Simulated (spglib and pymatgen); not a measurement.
# Tm5Pt3 structure problem

Tm5Pt3: hexagonal, a = 8.3078 Å, b = 8.3078 Å, c = 6.0429 Å, α = 90.00°, β = 90.00°, γ = 120.00°.

**Question.** Give the spacings of the planes (1 -1 0) and (203) and the angle between them.

**Answer.** d(1 -1 0) = 7.195 Å, d(203) = 1.758 Å, angle between normals 75.9°; both lie in the zone [-3 -3 2].

**Question.** Compute d for (2 -1 0) and (3 -1 -1) and their interplanar angle.

**Answer.** d(2 -1 0) = 4.154 Å, d(3 -1 -1) = 2.480 Å, angle between normals 26.4°; both lie in the zone [121].

**Question.** Compute d for (-1 3 0) and (-2 2 1) and their interplanar angle.

**Answer.** d(-1 3 0) = 2.719 Å, d(-2 2 1) = 3.091 Å, angle between normals 49.5°; both lie in the zone [314].

Structure: Materials Project mp-1105869, relaxed with DFT. Worked out with spglib and pymatgen to 0.01 Å.
